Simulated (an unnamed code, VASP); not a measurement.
# Cross-check of GaSn between VASP and the unnamed code, part 2 of 2

Wanted: the spread between two codes on one cell, functional and k mesh. The cell is generated by rule, not measured, and may not be a known phase. The cell is taken from a series of runs on this material, whose earlier steps may have relaxed, scaled, displaced or heated it; both programs get it as it stands.

VASP 6.6.1 and the unnamed code.

So far: Set-up; the unnamed code: relaxation of cell and atoms, PBEsol; VASP: relaxation of cell and atoms, PBEsol; Differences.

## (5) the unnamed code: zone-centre phonons, PBEsol

Level of this step: the unnamed code beside VASP: Kohn-Sham DFT, plane waves, PBEsol (unnamed code).

Second derivatives magnify differences that forces hide, and they need a tight electronic threshold.

The cell is taken from a series of runs on this material, whose earlier steps may have relaxed, scaled, displaced or heated it; both programs get it as it stands.

The input, input.yaml:

```yaml
crystal:
  lattice:
    - [4.082125978, -2.7996e-06, 0.0]
    - [-2.0410605645, 3.5352261981, 0.0]
    - [0.0, 0.0, 3.3593572501]
  atoms:
    - { symbol: Ga, position: [0.0, 0.0, 0.0] }
    - { symbol: Sn, position: [0.3333333333, 0.6666666667, 0.5] }
kpoints:
  mp_grid: { grid: [10, 10, 12] }
hamiltonian:
  xc: pbesol
  pseudopotentials: { kind: nc }
scf:
  occupations: { method: methfessel_paxton, width: 0.15 }
output:
  eigenvalues: true
phonons:
  method: dfpt
```

Command:

```sh
$ dft run input.yaml --threads 8 --pin off --max-ram 14336MiB --backend cpu --events-out ev --progress --plain --runs-dir out
```

Numbers of over 12 decimals in the logs are rounded to 6 here.

Output:

```text
[...]
Crystal: 2 atoms, lattice volume = 48.480 Å³
Basis set: ecut = 1088.45545 eV, 3883 PW (Γ), exchange–correlation on 90×90×80 points (8 copies of the dense FFT grid, shifted against one another)
Bands: 18, of which v1, the nominal top of the filled ones, is band 14 counted from 1 (13 counted from 0)
Symmetry: 12 space group operations
k-points: 337 of 1200 (irreducible under 2 space group operations, time reversal used)
[...]
k mesh reduced under 2 symmetry operations, with k and −k counted as one. Each operation leaves every solved perturbation unchanged. A smaller set is not used because it would not reduce the number of displacements times k-points to solve
  ASR residual: 1.939e-4 → 0.000e0 eV/Å²; symmetrization residual: 1.530e-4 eV/Å²
  ASR residual per site (eV/Å²): 1.94e-4 7.03e-5
  Γ frequencies (cm⁻¹): 0.00 0.00 0.00 116.12 143.68 143.68
  non-analytic LO–TO correction: not included (Born effective charges unavailable; polar crystals: no LO–TO splitting at Γ)
[key lines of the parts left out:]
SCF converged after 9 iterations
Free energy (F): -4217.874393 eV
Fermi energy:    10.038937 eV
```

Run time: 63 s. Hardware: 8 threads of Arm Neoverse V1, shared host; peak memory 3.4 GiB.

## (6) VASP: zone-centre phonons, PBEsol

The same cell, functional, mesh and smearing now go to VASP, with its own data sets.

The input, INCAR:

```
SYSTEM = GaSn
PREC = Accurate
ENCUT = 500
EDIFF = 1E-08
NELM = 120
ISMEAR = 1
SIGMA = 0.15
LREAL = .FALSE.
ALGO = Normal
GGA = PS
NBANDS = 19
LORBIT = 11
LWAVE = .FALSE.
LCHARG = .FALSE.
ISIF = 2
IBRION = 8
LASPH = .TRUE.
GGA_COMPAT = .FALSE.
KPAR = 2
```

The input, POSCAR:

```
GaSn
1.0
    4.0821259780     -0.0000027996      0.0000000000
   -2.0410605645      3.5352261981      0.0000000000
    0.0000000000      0.0000000000      3.3593572501
Ga Sn
1 1
Direct
    0.0000000000      0.0000000000      0.0000000000
    0.3333333333      0.6666666667      0.5000000000
```

The input, KPOINTS:

```
Automatic mesh
0
Gamma
10 10 12
0 0 0
```

Potentials, in the order of the species: Ga_d and Sn_d (PBE family, release 64).

Command:

```sh
$ mpirun -np 2 vasp_std
```

Output:

```text
[banner, memory and clock lines left out]
running    2 mpi-ranks, on    1 nodes
[...]
[... a notice as in an earlier step ...]

 LDA part: xc-table for (Slater+PW92), standard interpolation
 POSCAR, INCAR and KPOINTS ok, starting setup
[...]
entering main loop
       N       E                     dE             d eps       ncg     rms          rms(c)
DAV:   1     0.161332405741E+03    0.16133E+03   -0.14016E+04  3884   0.231E+03
DAV:   2     0.777592163501E+01   -0.15356E+03   -0.15081E+03  3757   0.408E+02
DAV:   3    -0.710891593803E+01   -0.14885E+02   -0.14776E+02  4242   0.120E+02
DAV:   4    -0.748201497215E+01   -0.37310E+00   -0.37282E+00  4293   0.203E+01
[...]
DAV:  12    -0.742533276873E+01    0.13682E-07   -0.16687E-07  4544   0.385E-03    0.261E-04
DAV:  13    -0.742533275018E+01    0.18558E-07   -0.11331E-08  2726   0.153E-03    0.664E-05
DAV:  14    -0.742533274693E+01    0.32483E-08   -0.20097E-09  2429   0.465E-04
   1 F= -.74253327E+01 E0= -.74254849E+01  d E =0.456401E-03
[...]
RMM:  14    -0.219826700224E+00    0.69031E-07   -0.10440E-08 28142   0.275E-04    0.129E-05
RMM:  15    -0.219826718558E+00   -0.18334E-07   -0.41143E-08 28450   0.242E-04    0.961E-06
RMM:  16    -0.219826720876E+00   -0.23185E-08   -0.69880E-08 27536   0.226E-04    0.942E-06
 first order change of Fermi-energy  -0.16451E-04
 force on displaced ion       2 direction 1 :  -3.342   0.000   0.000
 Linear response progress:
  Degree of freedom:   4/  4
       N       E                     dE             d eps       ncg     rms          rms(c)
RMM:   1    -0.207586894229E+00   -0.20759E+00    0.42037E-01  7034   0.829E+00
RMM:   2    -0.214108146038E+00   -0.65213E-02   -0.20166E-02  9593   0.109E+00    0.545E-02
RMM:   3    -0.214535621448E+00   -0.42748E-03   -0.32380E-03  9400   0.390E-01    0.182E-02
RMM:   4    -0.214507985580E+00    0.27636E-04   -0.41846E-04 10185   0.149E-01    0.134E-02
[...]
RMM:  13    -0.214565741332E+00   -0.69280E-07   -0.31771E-07 10329   0.312E-04    0.118E-05
RMM:  14    -0.214565747439E+00   -0.61069E-08   -0.41720E-07 10643   0.244E-04    0.127E-05
RMM:  15    -0.214565744936E+00    0.25028E-08   -0.26333E-07 10423   0.206E-04    0.125E-05
 first order change of Fermi-energy  -0.13639E-03
 force on displaced ion       2 direction 3 :   0.000   0.000  -2.205
 Linear response finished
```

OUTCAR, selected parts (step 6):

```text
  Total       -0.0118901     -0.0118901     -0.0091106      0.0000000      0.0000000     -0.0000000
  in kB       -0.3929494     -0.3929494     -0.3010911      0.0000000      0.0000000     -0.0000000
  external PRESSURE =      -0.3623300 kB  Pullay stress =       0.0000000 kB

 POSITION                                       TOTAL-FORCE (eV/Angst)
 -----------------------------------------------------------------------------------
      0.00000      0.00000      0.00000         0.000000     -0.000000      0.000000
      0.00000      2.35682      1.67968        -0.000000      0.000000      0.000000
 -----------------------------------------------------------------------------------
    total drift:                                0.000000     -0.000000     -0.000000

[... 1 part as in an earlier step ...]

[... 1 further part left out ...]
```

## (7) Comparison

Both answers:

```
                  quantity  unnamed  VASP  difference
     optical mode 1 (cm⁻¹)   116.1  115.3     +0.68 %
optical mode 2 to 3 (cm⁻¹)   143.7  143.4     +0.17 %
```

Modes are paired by rising frequency, not by their patterns, so a pair may set unlike modes beside each other; they are those without the splitting of longitudinal modes.

## (8) What came out

- difference in volume (relaxation of cell and atoms, PBEsol): 0.052 %
- r.m.s. difference of the optical zone-centre modes, each program's sorted by frequency (zone-centre phonons, PBEsol): 0.50 cm⁻¹
- difference in optical mode 1 (zone-centre phonons, PBEsol): +0.7 %

In words: The difference in volume is 0.052 % (relaxation of cell and atoms, PBEsol), within the 1.2 % picked in this series as the mark of a large difference, as far as the stopping tolerances let one tell. Among the rows given in per cent, the largest difference of the zone-centre phonons, PBEsol pair is in optical mode 1, +0.7 %. 1 further pair of this series is not shown here. Such differences can come from data sets, numerical settings and the points named under the comparisons, not from the functional's error against experiment.

[Lines on the potential files, build, host, timing and source positions are cut from VASP's logs without a mark.]

[Logs are printed without paths, hosts, clocks, repeated set-up lines and the standing remarks that a program may print on its own settings, such as how far it seeks lower states.]

[Hosts, paths, dates, database ids (printed as entryN), source tags and the programs' standing remarks are cut or masked in the printed files.]

[VASP runs that did not converge can be left out without a line of their own.]
